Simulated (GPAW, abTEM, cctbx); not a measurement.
# CuSn: the scripts behind a bonding study

Short scripts, each with its output. The structure was built from the NiAs structure type, with a starting volume within about 10 % of a database entry's, and then relaxed; it need not be the stable form.

## 1. Build the all-electron density and subtract free atoms

```text
cell
1.0
     4.200950490    0.000000000    0.000000000
    -2.100475240    3.638129840    0.000000000
     0.000000000    0.000000000    5.093390450
Sn Cu
2 2
Direct
0.333333330 0.666666670 0.250000000
0.666666670 0.333333330 0.750000000
0.000000000 0.000000000 0.000000000
0.000000000 0.000000000 0.500000000
```

```python
import numpy as np
from ase.io import read
from ase.units import Bohr
from gpaw import GPAW, PW, FermiDirac
from gpaw.calculator import GPAW as OldGPAW
from gpaw.mpi import serial_comm, world
from scipy.special import erfc
from scipy.spatial import cKDTree

atoms = read("cell.vasp")
atoms.calc = GPAW(mode=PW(450), xc="PBE", kpts={"size": (6, 6, 5), "gamma": True},
                 occupations=FermiDirac(0.1), maxiter=120, symmetry={"tolerance": 1e-5}, txt="scf.txt")
atoms.get_potential_energy()
rho = atoms.calc.get_all_electron_density(gridrefinement=2)
moments = atoms.get_magnetic_moments() if atoms.calc.get_number_of_spins() == 2 else np.zeros(len(atoms))
total = atoms.get_magnetic_moment() if moments.any() else 0.0
if world.rank == 0:
    free = OldGPAW(mode=PW(450), xc="PBE", txt=None, communicator=serial_comm)
    neutral = atoms.copy()
    neutral.set_initial_magnetic_moments(None)
    free.initialize(neutral)
    free.set_positions(neutral)
    drho = rho - free.get_all_electron_density(gridrefinement=2)
    # GPAW starts from confined atoms: exchange their smooth part for that of the datasets' free atoms
    h = np.stack(np.meshgrid(*[np.fft.fftfreq(n, 1 / n) for n in drho.shape], indexing="ij"), -1)
    gabs = np.linalg.norm(h @ atoms.cell.reciprocal(), axis=-1)
    tails = np.fft.fftn(free.get_pseudo_density(gridrefinement=2))
    g, form, v0 = np.linspace(0, gabs.max(), 1500), {}, 0
    for e in set(atoms.symbols):
        idx = atoms.symbols.search(e)
        d = free.setups[idx[0]].data
        r, w = d.rgd.r_g * Bohr, d.rgd.r_g**2 * d.rgd.dr_g
        j0 = np.sinc(2 * g[:, None] * r)
        smooth = sum(f * p**2 for f, p in zip(d.f_j, d.phit_jg)) + np.sqrt(4 * np.pi) * d.nct_g
        full = sum(f * p**2 for f, p in zip(d.f_j, d.phi_jg)) + np.sqrt(4 * np.pi) * d.nc_g
        phase = sum(np.exp(-2j * np.pi * h @ s) for s in atoms.get_scaled_positions()[idx])
        tails -= np.interp(gabs, g, j0 @ (smooth * w)) * phase * drho.size / atoms.get_volume()
        form[e] = j0 @ (full * w)
        v0 += 2 * np.pi / 3 * 14.3996 * (full * w * r**2).sum() * len(idx)  # V A^3
    tails *= 0.5 * erfc((gabs - 1.8) / 0.25)  # the tails differ at long wavelengths alone
    drho += np.fft.ifftn(tails).real  # crystal minus superposed spherical free atoms
    np.save("drho.npy", drho)
    dv = atoms.get_volume() / drho.size
    print("grid", drho.shape, " electrons %.3f" % (rho.sum() * dv), " moved by bonding %.3f e" % (abs(drho).sum() * dv / 2))
    pts = np.indices(drho.shape).reshape(3, -1).T / drho.shape @ atoms.cell
    shifts = (np.indices((3, 3, 3)).reshape(3, -1).T - 1) @ atoms.cell
    images = (atoms.positions[None] + shifts[:, None]).reshape(-1, 3)
    dist, idx = cKDTree(images).query(pts, k=4)
    out = drho.ravel()[dist[:, 0] > 0.5]
    print("deformation density beyond 0.5 A of the nuclei: max %.3f, min %.3f e/A^3" % (out.max(), out.min()))
    tie = dist < dist[:, :1] + 1e-4
    q = -np.bincount((idx % len(atoms))[tie], (drho.ravel()[:, None] / tie.sum(1, keepdims=True) * tie)[tie], len(atoms)) * dv
    print("atom        x       y       z   Voronoi charge  moment")
    for a, s, c, m in zip(atoms, atoms.get_scaled_positions(), q, moments):
        print("%-2s%-3d %7.4f %7.4f %7.4f %10.3f %10.2f" % (a.symbol, a.index + 1, *s, c, m))
    np.savez("free.npz", g=g, **form)
    print("mean inner potential of superposed free atoms %.3f V" % (v0 / atoms.get_volume()))
    print("total magnetic moment %.3f muB" % total)
```

```console
$ OMP_NUM_THREADS=1 mpirun -n 4 gpaw python run.py > gpaw.log
```

```text
grid (42, 42, 50)  electrons 158.000  moved by bonding 0.849 e
deformation density beyond 0.5 A of the nuclei: max 0.054, min -0.170 e/A^3
atom        x       y       z   Voronoi charge  moment
Sn1    0.3333  0.6667  0.2500      0.072       0.00
Sn2    0.6667  0.3333  0.7500      0.072       0.00
Cu3    0.0000  0.0000  0.0000     -0.072       0.00
Cu4    0.0000  0.0000  0.5000     -0.072       0.00
mean inner potential of superposed free atoms 20.220 V
total magnetic moment 0.000 muB
```

Time: 23 s on 4 cores of Arm Neoverse N1 (shared host), peak memory 0.81 GiB.

## 2. Fourier-transform the difference

```python
from cctbx import adptbx, crystal, miller, xray
from cctbx.eltbx import tiny_pse
import numpy as np

cs = crystal.symmetry(unit_cell=(4.201, 4.201, 5.0934, 90, 90, 120), space_group_symbol='Hall: -P 6c 2c')  # P6_3/mmc
atoms = [  # label, site, U (iso, or U11 U22 U33 U12 U13 U23 in A^2), occupancy
    ("Sn1", (1/3, 2/3, 0.25), 0.0000, 1),
    ("Cu1", (0, 0, 0), 0.0000, 1),
]
xs = xray.structure(crystal_symmetry=cs)
for label, site, u, occ in atoms:
    u = adptbx.u_cif_as_u_star(cs.unit_cell(), u) if isinstance(u, tuple) else u
    xs.add_scatterer(xray.scatterer(label, site=site, u=u, occupancy=occ))
xs.scattering_type_registry(table="wk1995")
drho = np.load("drho.npy")
T = np.array([[1, 0, 0], [0, 1, 0], [0, 0, 1]])  # conventional axes in terms of the primitive ones
dF = np.fft.ifftn(drho) * 77.84536  # electrons a conventional cell, indexed by primitive hkl
ms = miller.build_set(cs, anomalous_flag=False, d_min=0.9).sort("resolution")
iam = ms.structure_factors_from_scatterers(xs, algorithm="direct").f_calc()
p1 = xs.expand_to_p1()
z = np.array([tiny_pse.table(sc.scattering_type).atomic_number() for sc in p1.scatterers()])
x = np.array(p1.sites_frac())
free = np.load("free.npz")
print("static structure factors of the conventional cell: F in electrons, V (Mott-Bethe) in volts")
print("   h  k  l      d  |F| table  |F| free   |F| DFT   change   |V| free  |V| DFT  change %")
for h, d, table in list(zip(ms.indices(), ms.d_spacings().data(), iam.data()))[:16]:
    df = dF[tuple(np.rint(np.linalg.solve(T, h)).astype(int))]
    phase = np.exp(2j * np.pi * x @ h)
    f = sum(np.interp(1 / d, free["g"], free[sc.scattering_type]) * p for sc, p in zip(p1.scatterers(), phase))
    fz = (z * phase).sum()
    c = 14.3996 * d * d / (np.pi * cs.unit_cell().volume())
    v0, v1 = abs(fz - f) * c, abs(fz - f - df) * c
    print("%4d%3d%3d %7.4f %9.3f %9.3f %9.3f %8.3f %9.3f %8.3f %8s" % (h + (d, abs(table), abs(f), abs(f + df), abs(f + df) - abs(f), v0, v1, "%.1f" % (100 * (v1 / v0 - 1)) if v0 > 0.02 else "-")))
```

```console
$ python run.py
```

```text
static structure factors of the conventional cell: F in electrons, V (Mott-Bethe) in volts
   h  k  l      d  |F| table  |F| free   |F| DFT   change   |V| free  |V| DFT  change %
   1  0  0  3.6382     7.539     7.368     7.324   -0.044     0.493    0.527      7.0
   1  0  1  2.9605    73.019    73.035    72.999   -0.035     7.002    7.020      0.3
   0  0  2  2.5467    33.691    33.978    34.215    0.237     3.063    2.973     -3.0
   1  1  0  2.1005   120.523   120.166   119.650   -0.516     9.828    9.963      1.4
   1  0  2  2.0863    82.190    81.845    81.404   -0.441     6.703    6.816      1.7
   2  0  0  1.8191     5.460     5.167     4.798   -0.369     0.552    0.624     13.0
   2  0  1  1.7131    60.991    60.954    60.880   -0.074     4.432    4.445      0.3
   1  1  2  1.6204    29.568    29.781    30.062    0.281     1.889    1.846     -2.3
   1  0  3  1.5385    58.070    58.028    58.051    0.022     3.982    3.979     -0.1
   2  0  2  1.4802    69.988    69.763    69.670   -0.093     4.933    4.945      0.2
   2  1  0  1.3751     3.682     3.555     3.434   -0.121     0.495    0.508      2.7
   2  1  1  1.3276    53.801    53.767    53.825    0.058     3.407    3.401     -0.2
   0  0  4  1.2733    94.148    94.019    93.987   -0.032     6.108    6.111      0.0
   2  0  3  1.2412    51.775    51.754    51.815    0.061     3.161    3.155     -0.2
   3  0  0  1.2127    91.226    91.138    91.127   -0.011     5.790    5.791      0.0
   2  1  2  1.2100    61.645    61.568    61.545   -0.023     4.002    4.004      0.0
```

Time: 0.43 s on 1 core of Arm Neoverse N1 (shared host), peak memory 0.08 GiB.

## 3. Rock the beam across one reflection

```python
import abtem
import numpy as np
from ase.build import make_supercell
from ase.io import read

abtem.config.set({"dask.lazy": False, "fft": "fftw", "diagnostics.progress_bar": False})
M = [[0, 0, -1], [1, 2, 0], [1, 0, 0]]  # rows: x, y and beam direction in the primitive cell's axes
unit = make_supercell(read("cell.vasp"), M)
unit.set_cell(list(unit.cell.lengths()) + [90, 90, 90], scale_atoms=True)
unit.positions[:, 2] += 1.0502  # keeps atomic planes off the slice boundaries
unit.wrap()
slab = unit * (1, 1, 168)
print(slab.get_chemical_formula(), "| box %.2f x %.2f x %.2f A" % tuple(slab.cell.lengths()))

# change of the potential by bonding, from the DFT deformation density (Poisson's equation term by term)
drho = np.load("drho.npy")
prim = read("cell.vasp")
h = np.stack(np.meshgrid(*[np.fft.fftfreq(n, 1 / n) for n in drho.shape], indexing="ij"), -1).reshape(-1, 3).astype(int)
g2 = ((h @ prim.cell.reciprocal()) ** 2).sum(1)
keep = (g2 > 0) & (g2 < 2.5**2)
shape = (114, 162, 24)
vg = np.zeros(shape, complex)
hm = h[keep] @ np.array(M).T
move = np.exp(-2j * np.pi * hm[:, 2] * (1.0502 / unit.cell[2, 2] - 0.5 / shape[2]))  # the same shift, sampled at mid-points
vg[tuple(hm.T % np.array(shape)[:, None])] = -14.3996 / np.pi * (np.fft.fftn(drho).ravel() / drho.size)[keep] / g2[keep] * move
dV = np.fft.ifftn(vg).real * vg.size
dV = dV.reshape(114, 162, 2, 12).mean(3) * unit.cell[2, 2] / 2  # V A, projected in each slice
dV = np.tile(dV.transpose(2, 0, 1), (168, 1, 1))


def build(atoms):
    p = abtem.Potential(atoms, gpts=(114, 162), slice_thickness=[slab.cell[2, 2] / 336] * 336,
                        parametrization="lobato", projection="infinite", exit_planes=84).build()
    p.array[:] += BONDING * dV
    return p


def potentials():
    yield build(slab)  # atoms at rest


for label, BONDING in (("IAM", 0.0), ("DFT", 1.0)):
    print("=====", label)
    potential = build(slab)
    print("grid", potential.gpts, "slices", potential.num_slices)
    thickness = potential.exit_thicknesses
    h = np.array(M) @ np.linalg.solve(np.array([[1, 0, 0], [0, 1, 0], [0, 0, 1]]), [0, 1, 1])
    ix, iy = round(h[0]) * 1, round(h[1]) * 1
    gxy = h[:2] / unit.cell.lengths()[:2]
    along = gxy / np.hypot(*gxy)
    across = np.array([-along[1], along[0]])
    bragg = 500 * abtem.PlaneWave(energy=200000).wavelength * np.hypot(*gxy)
    print("Bragg angle %.3f mrad; beam tilted 37 mrad off the zone axis across the row" % bragg)
    print("dark-field intensity of 0 1 1 against tilt along the row, in Bragg angles")
    print("  t (A)" + "".join("%8.2f" % s for s in [0.2, 0.4, 0.6, 0.8, 1.0, 1.2, 1.4, 1.6, 1.8, 2.0, 2.2, 2.4, 2.6]))
    rows = []
    row = [(n * ix, n * iy) for n in range(-8, 9)]
    for s in [0.2, 0.4, 0.6, 0.8, 1.0, 1.2, 1.4, 1.6, 1.8, 2.0, 2.2, 2.4, 2.6]:
        tilt = -s * bragg * along + 37 * across
        dp = abtem.PlaneWave(energy=200000, tilt=tuple(tilt)).multislice(potential).diffraction_patterns(max_angle="valid").array
        rows.append(dp[:, dp.shape[1] // 2 + ix, dp.shape[2] // 2 + iy])
        if s == 1.0:
            cx, cy = dp.shape[1] // 2, dp.shape[2] // 2
            share = sum(dp[:, cx + i, cy + j] for i, j in row if abs(i) < cx and abs(j) < cy) / dp.sum(axis=(1, 2))
            total = dp.sum(axis=(1, 2))
    for t, a in list(zip(thickness, np.array(rows).T))[1:]:
        print("%7.1f" % t + "".join("%8.4f" % v for v in a))
    print("at the Bragg tilt, share in the row:", share[1:].round(3).tolist(), "total:", total[1:].round(3).tolist())
```

```console
$ python run.py
```

```text
Cu672Sn672 | box 5.09 x 7.28 x 705.76 A
===== IAM
grid (114, 162) slices 336
Bragg angle 4.236 mrad; beam tilted 37 mrad off the zone axis across the row
dark-field intensity of 0 1 1 against tilt along the row, in Bragg angles
  t (A)    0.20    0.40    0.60    0.80    1.00    1.20    1.40    1.60    1.80    2.00    2.20    2.40    2.60
  176.4  0.2012  0.2359  0.2574  0.2644  0.2655  0.2650  0.2642  0.2573  0.2442  0.2198  0.1836  0.1437  0.1128
  352.9  0.2387  0.2656  0.2124  0.1534  0.0783  0.0355  0.0265  0.0609  0.1300  0.1174  0.0440  0.0040  0.0039
  529.3  0.0368  0.0793  0.0321  0.0826  0.0657  0.2247  0.1740  0.0378  0.0487  0.0073  0.0429  0.1051  0.0617
  705.8  0.2309  0.1015  0.1056  0.0112  0.0194  0.1270  0.1912  0.0482  0.0395  0.1893  0.0867  0.0293  0.0437
at the Bragg tilt, share in the row: [0.4490000009536743, 0.2630000114440918, 0.10300000011920929, 0.12999999523162842] total: [0.9900000095367432, 0.984000027179718, 0.9739999771118164, 0.9670000076293945]
===== DFT
grid (114, 162) slices 336
Bragg angle 4.236 mrad; beam tilted 37 mrad off the zone axis across the row
dark-field intensity of 0 1 1 against tilt along the row, in Bragg angles
  t (A)    0.20    0.40    0.60    0.80    1.00    1.20    1.40    1.60    1.80    2.00    2.20    2.40    2.60
  176.4  0.1994  0.2338  0.2550  0.2620  0.2632  0.2627  0.2620  0.2552  0.2424  0.2184  0.1827  0.1435  0.1130
  352.9  0.2338  0.2603  0.2086  0.1514  0.0777  0.0353  0.0250  0.0566  0.1260  0.1171  0.0450  0.0043  0.0035
  529.3  0.0370  0.0794  0.0296  0.0814  0.0658  0.2211  0.1704  0.0350  0.0516  0.0083  0.0407  0.1048  0.0628
  705.8  0.2263  0.1048  0.1055  0.0114  0.0193  0.1210  0.1882  0.0524  0.0423  0.1870  0.0879  0.0295  0.0419
at the Bragg tilt, share in the row: [0.4449999928474426, 0.26499998569488525, 0.10499999672174454, 0.1340000033378601] total: [0.9900000095367432, 0.984000027179718, 0.9739999771118164, 0.9670000076293945]
```

Time: 36 s.

## 4. Get the inner potential from a slab

```python
import numpy as np
from ase.io import read
from ase.units import Bohr
from gpaw import GPAW, PW, FermiDirac
from gpaw.calculator import GPAW as OldGPAW
from gpaw.mpi import serial_comm, world
from scipy.special import erfc
from ase.build import make_supercell

M = [[0, -1, 0], [2, 1, 0], [0, 0, 1]]  # rows: x, y and surface normal in the primitive cell's axes
unit = make_supercell(read("cell.vasp"), M)
unit.set_cell(list(unit.cell.lengths()) + [90, 90, 90], scale_atoms=True)
unit.positions[:, 2] -= 1.9100
unit.wrap()
atoms = unit * (1, 1, 2)
thickness = atoms.cell[2, 2]
atoms.center(vacuum=6, axis=2)
atoms.pbc = (True, True, False)
atoms.calc = GPAW(mode=PW(450), xc="PBE", kpts={"size": (4, 3, 1), "gamma": True},
                 occupations=FermiDirac(0.1), maxiter=120, symmetry={"tolerance": 1e-5}, poissonsolver={"dipolelayer": "xy"}, txt="slab.txt")
atoms.get_potential_energy()
rho = atoms.calc.get_all_electron_density(gridrefinement=2)
v = atoms.calc.get_electrostatic_potential().mean(axis=(0, 1))
ef = atoms.calc.get_fermi_level()
if world.rank == 0:
    free = OldGPAW(mode=PW(450), xc="PBE", txt=None, communicator=serial_comm)
    neutral = atoms.copy()
    neutral.set_initial_magnetic_moments(None)
    free.initialize(neutral)
    free.set_positions(neutral)
    drho = rho - free.get_all_electron_density(gridrefinement=2)
    # GPAW starts from confined atoms: exchange their smooth part for that of the datasets' free atoms
    h = np.stack(np.meshgrid(*[np.fft.fftfreq(n, 1 / n) for n in drho.shape], indexing="ij"), -1)
    gabs = np.linalg.norm(h @ atoms.cell.reciprocal(), axis=-1)
    tails = np.fft.fftn(free.get_pseudo_density(gridrefinement=2))
    g, form, v0 = np.linspace(0, gabs.max(), 1500), {}, 0
    for e in set(atoms.symbols):
        idx = atoms.symbols.search(e)
        d = free.setups[idx[0]].data
        r, w = d.rgd.r_g * Bohr, d.rgd.r_g**2 * d.rgd.dr_g
        j0 = np.sinc(2 * g[:, None] * r)
        smooth = sum(f * p**2 for f, p in zip(d.f_j, d.phit_jg)) + np.sqrt(4 * np.pi) * d.nct_g
        full = sum(f * p**2 for f, p in zip(d.f_j, d.phi_jg)) + np.sqrt(4 * np.pi) * d.nc_g
        phase = sum(np.exp(-2j * np.pi * h @ s) for s in atoms.get_scaled_positions()[idx])
        tails -= np.interp(gabs, g, j0 @ (smooth * w)) * phase * drho.size / atoms.get_volume()
        form[e] = j0 @ (full * w)
        v0 += 2 * np.pi / 3 * 14.3996 * (full * w * r**2).sum() * len(idx)  # V A^3
    tails *= 0.5 * erfc((gabs - 1.8) / 0.25)  # the tails differ at long wavelengths alone
    drho += np.fft.ifftn(tails).real  # crystal minus superposed spherical free atoms
    n = drho.mean(axis=(0, 1))
    dz = atoms.cell[2, 2] / len(n)
    dV = 180.951 * np.cumsum(np.cumsum(n)) * dz**2  # V; d2V/dz2 = e n / eps0, zero in the vacuum below
    step = dV[-1]
    print(atoms.get_chemical_formula(), "| slab of %.3f A, cell height %.2f A" % (thickness, atoms.cell[2, 2]))
    print("vacuum step across the slab %.3f V" % step)
    print("Fermi level below the vacuum: %.2f eV (bottom), %.2f eV (top)" % (v[3] - ef, v[-4] - ef))
    inside = np.arange(len(n)) * dz
    ramp = np.clip((inside - atoms.cell[2, 2] / 2) / thickness + 0.5, 0, 1) * step
    print("change of the mean inner potential by bonding %.3f V" % ((dV - ramp).sum() * dz / thickness))
    np.save("profile.npy", np.c_[inside, n, dV])
```

```console
$ OMP_NUM_THREADS=1 mpirun -n 4 gpaw python run.py > gpaw.log
```

```text
Cu8Sn8 | slab of 10.187 A, cell height 20.91 A
vacuum step across the slab -0.131 V
Fermi level below the vacuum: 4.02 eV (bottom), 4.12 eV (top)
change of the mean inner potential by bonding -1.614 V
```

Time: 4.2 min.

[Outputs are excerpts: Python notices, other lines and further rows are left out; steps that failed or that the build refused (PBEsol, TPSS) are not shown.]

[Logs are printed without paths, hosts, clocks, repeated set-up lines and the standing remarks that a program may print on its own settings, such as how far it seeks lower states.]
